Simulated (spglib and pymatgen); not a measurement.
Space group P2₁/c (No. 14); a = 7.153 Å, b = 7.691 Å, c = 12.825 Å, α = 90.00°, β = 122.98°, γ = 90.00°

| atom | site | symmetry | x | y | z |
|---|---|---|---|---|---|
| Na | 2d | -1 | 0.5000 | 0.0000 | 0.5000 |
| Na | 4e | 1 | 0.7028 | 0.0899 | 0.2370 |
| Tb | 2a | -1 | 0.0000 | 0.0000 | 0.0000 |
| Br | 4e | 1 | 0.2490 | 0.3091 | 0.0810 |
| Br | 4e | 1 | 0.0936 | 0.9383 | 0.2408 |
| Br | 4e | 1 | 0.3875 | 0.8195 | 0.0669 |

Task: Generate every atomic position in the conventional cell.

Result: 20 atoms, in fractional coordinates:

| atom | x | y | z |
|---|---|---|---|
| Na | 0.5000 | 0.0000 | 0.5000 |
| Na | 0.5000 | 0.5000 | 0.0000 |
| Na | 0.2972 | 0.5899 | 0.2630 |
| Na | 0.2972 | 0.9101 | 0.7630 |
| Na | 0.7028 | 0.0899 | 0.2370 |
| Na | 0.7028 | 0.4101 | 0.7370 |
| Tb | 0.0000 | 0.0000 | 0.0000 |
| Tb | 0.0000 | 0.5000 | 0.5000 |
| Br | 0.2490 | 0.1909 | 0.5810 |
| Br | 0.2490 | 0.3091 | 0.0810 |
| Br | 0.7510 | 0.6909 | 0.9190 |
| Br | 0.7510 | 0.8091 | 0.4190 |
| Br | 0.0936 | 0.5617 | 0.7408 |
| Br | 0.0936 | 0.9383 | 0.2408 |
| Br | 0.9064 | 0.0617 | 0.7592 |
| Br | 0.9064 | 0.4383 | 0.2592 |
| Br | 0.3875 | 0.6805 | 0.5669 |
| Br | 0.3875 | 0.8195 | 0.0669 |
| Br | 0.6125 | 0.1805 | 0.9331 |
| Br | 0.6125 | 0.3195 | 0.4331 |

The structure is the DFT-relaxed one (GGA, GGA+U or r2SCAN) of Materials Project entry mp-1210309. (spglib and pymatgen; tolerance 0.01 Å.)
